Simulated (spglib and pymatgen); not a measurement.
**Al2CdBr8 in Pc**

Space group Pc (No. 7); a = 7.4962 Å, b = 7.1078 Å, c = 13.7138 Å, α = γ = 90.00°, β = 92.14°

| atom | site | symmetry | x | y | z |
|---|---|---|---|---|---|
| Al | 2a | 1 | 0.2240 | 0.0670 | 0.9209 |
| Al | 2a | 1 | 0.6383 | 0.5766 | 0.2235 |
| Cd | 2a | 1 | 0.0762 | 0.2441 | 0.6867 |
| Br | 2a | 1 | 0.6112 | 0.4197 | 0.3644 |
| Br | 2a | 1 | 0.7333 | 0.1122 | 0.7422 |
| Br | 2a | 1 | 0.4859 | 0.0640 | 0.0056 |
| Br | 2a | 1 | 0.9968 | 0.0875 | 0.5019 |
| Br | 2a | 1 | 0.1232 | 0.6291 | 0.3827 |
| Br | 2a | 1 | 0.3768 | 0.5672 | 0.1235 |
| Br | 2a | 1 | 0.8649 | 0.4452 | 0.1308 |
| Br | 2a | 1 | 0.2367 | 0.0731 | 0.2656 |

Question: Expand the sites to the full conventional cell.

Answer: 22 atoms, in fractional coordinates:

```json
[
 {"atom": "Al", "x": "0.2240", "y": "0.0670", "z": "0.9209"},
 {"atom": "Al", "x": "0.2240", "y": "0.9330", "z": "0.4209"},
 {"atom": "Al", "x": "0.6383", "y": "0.4234", "z": "0.7235"},
 {"atom": "Al", "x": "0.6383", "y": "0.5766", "z": "0.2235"},
 {"atom": "Cd", "x": "0.0762", "y": "0.2441", "z": "0.6867"},
 {"atom": "Cd", "x": "0.0762", "y": "0.7559", "z": "0.1867"},
 {"atom": "Br", "x": "0.6112", "y": "0.4197", "z": "0.3644"},
 {"atom": "Br", "x": "0.6112", "y": "0.5803", "z": "0.8644"},
 {"atom": "Br", "x": "0.7333", "y": "0.1122", "z": "0.7422"},
 {"atom": "Br", "x": "0.7333", "y": "0.8878", "z": "0.2422"},
 {"atom": "Br", "x": "0.4859", "y": "0.0640", "z": "0.0056"},
 {"atom": "Br", "x": "0.4859", "y": "0.9360", "z": "0.5056"},
 {"atom": "Br", "x": "0.9968", "y": "0.0875", "z": "0.5019"},
 {"atom": "Br", "x": "0.9968", "y": "0.9125", "z": "0.0019"},
 {"atom": "Br", "x": "0.1232", "y": "0.3709", "z": "0.8827"},
 {"atom": "Br", "x": "0.1232", "y": "0.6291", "z": "0.3827"},
 {"atom": "Br", "x": "0.3768", "y": "0.4328", "z": "0.6235"},
 {"atom": "Br", "x": "0.3768", "y": "0.5672", "z": "0.1235"},
 {"atom": "Br", "x": "0.8649", "y": "0.4452", "z": "0.1308"},
 {"atom": "Br", "x": "0.8649", "y": "0.5548", "z": "0.6308"},
 {"atom": "Br", "x": "0.2367", "y": "0.0731", "z": "0.2656"},
 {"atom": "Br", "x": "0.2367", "y": "0.9269", "z": "0.7656"}
]
```

The structure is the DFT-relaxed one (GGA, GGA+U or r2SCAN) of Materials Project entry mp-1214910. (spglib and pymatgen; tolerance 0.01 Å.)
